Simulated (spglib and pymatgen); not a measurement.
K3AgSn3Se8 structure problem

An unreduced description of a crystal follows.

```cif
data_Ag2K6Se16Sn6
_chemical_formula_sum 'Ag2 K6 Se16 Sn6'
_space_group_name_H-M_alt 'P 1'
_space_group_IT_number 1
_cell_length_a 11.75905
_cell_length_b 8.31490
_cell_length_c 13.68196
_cell_angle_alpha 90.000
_cell_angle_beta 90.000
_cell_angle_gamma 45.000
loop_
_space_group_symop_operation_xyz
  'x, y, z'
loop_
_atom_site_label
_atom_site_type_symbol
_atom_site_fract_x
_atom_site_fract_y
_atom_site_fract_z
_atom_site_occupancy
Ag1 Ag 0.55358 0.40174 0.70438 1
Ag2 Ag 0.05358 0.40174 0.70438 1
K1 K 0.05358 0.90174 0.97835 1
K2 K 0.55358 0.90174 0.97835 1
K3 K 0.05358 0.90174 0.43041 1
K4 K 0.05358 0.90174 0.70438 1
K5 K 0.55358 0.90174 0.70438 1
K6 K 0.55358 0.90174 0.43041 1
Se1 Se 0.71813 0.07264 0.07873 1
Se2 Se 0.37524 0.40174 0.84248 1
Se3 Se 0.23192 0.40174 0.56628 1
Se4 Se 0.88903 0.73084 0.33003 1
Se5 Se 0.38903 0.40174 0.33003 1
Se6 Se 0.73192 0.04506 0.56628 1
Se7 Se 0.37524 0.75842 0.56628 1
Se8 Se 0.88903 0.40174 0.07873 1
Se9 Se 0.71813 0.40174 0.33003 1
Se10 Se 0.38903 0.73084 0.07873 1
Se11 Se 0.73192 0.40174 0.84248 1
Se12 Se 0.21813 0.40174 0.07873 1
Se13 Se 0.23192 0.04506 0.84248 1
Se14 Se 0.87524 0.40174 0.56628 1
Se15 Se 0.21813 0.07264 0.33003 1
Se16 Se 0.87524 0.75842 0.84248 1
Sn1 Sn 0.05358 0.40174 0.20438 1
Sn2 Sn 0.05358 0.40174 0.46362 1
Sn3 Sn 0.55358 0.40174 0.46362 1
Sn4 Sn 0.55358 0.40174 0.94514 1
Sn5 Sn 0.05358 0.40174 0.94514 1
Sn6 Sn 0.55358 0.40174 0.20438 1
```

Determine the space group and list the independent atoms.

Tetragonal, point group 4/mmm, Pearson symbol tP30; the primitive cell holds 30 atoms. Sites, in one of the equivalent choices of origin:

Space group P4/nbm, origin choice 1 (No. 125); a = b = 8.315 Å, c = 13.682 Å, α = β = γ = 90.00°

| atom | site | symmetry | x | y | z |
|---|---|---|---|---|---|
| K | 4g | 4.. | 0.0000 | 0.0000 | 0.2740 |
| K | 2a | 422 | 0.0000 | 0.0000 | 0.0000 |
| Ag | 2c | -42m | 0.0000 | 0.5000 | 0.0000 |
| Sn | 4h | 2.mm | 0.0000 | 0.5000 | 0.2408 |
| Sn | 2d | -42m | 0.0000 | 0.5000 | 0.5000 |
| Se | 8m | ..m | 0.1783 | 0.3217 | 0.1381 |
| Se | 8m | ..m | 0.3355 | 0.1645 | 0.3744 |

Coordinates from mp-571594 of the Materials Project (computed, not measured). Analysis: spglib and pymatgen, 0.01 Å.
